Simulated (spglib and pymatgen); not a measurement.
# DyCrO$_{4}$ structure problem

The cell below is in an arbitrary setting: basis, origin, orientation and order of atoms are not standard.

```xyz
12
Lattice="2.8804 5.5318 9.8545 3.9970 1.5440 4.0791 -2.9994 0.3769 -9.5849" Properties=species:S:1:pos:R:3 pbc="T T T"
Cr    -0.2732     4.6691    -1.0313
Cr    -0.9635     1.8090    -3.5623
Dy     0.5362     1.6206     1.2301
Dy     1.2265     4.4807     3.7611
O      0.6613     1.6095    -3.1104
O      3.6116     4.8086     3.9959
O      3.7999     4.1620     7.2443
O      2.3702     2.0178    -0.2964
O      1.9598     3.4833     1.8261
O      2.1481     2.8367     5.0745
O      2.0990     6.4126     2.5959
O      3.3895     5.6275     9.3667
```

**Question.** Find the space group, the conventional cell and the occupied Wyckoff positions.

**Answer.** Tetragonal, point group 4/mmm, Pearson symbol tI24; the primitive cell holds 12 atoms. Sites, in one of the equivalent choices of origin:

Space group I4₁/amd, origin choice 1 (No. 141); a = b = 7.107 Å, c = 6.244 Å, α = β = γ = 90.00°

| atom | site | symmetry | x | y | z |
|---|---|---|---|---|---|
| Dy | 4a | -4m2 | 0.0000 | 0.0000 | 0.0000 |
| Cr | 4b | -4m2 | 0.0000 | 0.0000 | 0.5000 |
| O | 16h | .m. | 0.3163 | 0.0000 | 0.0761 |

Structure: Materials Project mp-18754, relaxed with DFT. (spglib and pymatgen; tolerance 0.01 Å.)
